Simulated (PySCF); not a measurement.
Input file for PySCF: R-HF/STO-3G on C3H10O2 (a complex), monomers drawn apart or pushed together.

```python
from pyscf import gto, scf, dft, mp
from pyscf.data.elements import chemcore

mol = gto.M(
    atom='''
    O    -0.50999344   -0.24998942    0.81977079
    H    -0.89635129    0.48937373    0.34103602
    H    -0.84043481   -0.16947427    1.73175371
    C     1.20532142   -1.13843060    4.65858636
    C     0.29713971    0.03391227    4.99691224
    C     0.86775384    1.36692564    4.55288588
    O    -0.98190449   -0.10264911    4.33872803
    H     2.16769474   -1.03511960    5.16372165
    H     1.37763057   -1.18535378    3.58214640
    H     0.76224956   -2.08439572    4.98073822
    H     0.12009292    0.06041284    6.07889562
    H     0.17574179    2.17606991    4.78810567
    H     1.04698500    1.35960603    3.47649465
    H     1.81328982    1.56075580    5.06103578
    H    -1.37050116   -0.94744279    4.59264283
    ''',
    basis='sto-3g',
    charge=0, spin=0, verbose=3, max_memory=1800)
mf = scf.RHF(mol)
mf.conv_tol = 1e-8
mf.max_cycle = 100
mf.kernel()
if not mf.converged:
    mf = mf.newton().run(mf.mo_coeff, mf.mo_occ)
```

Task: Predict the final total energy.

Result: -265.6798 hartree.
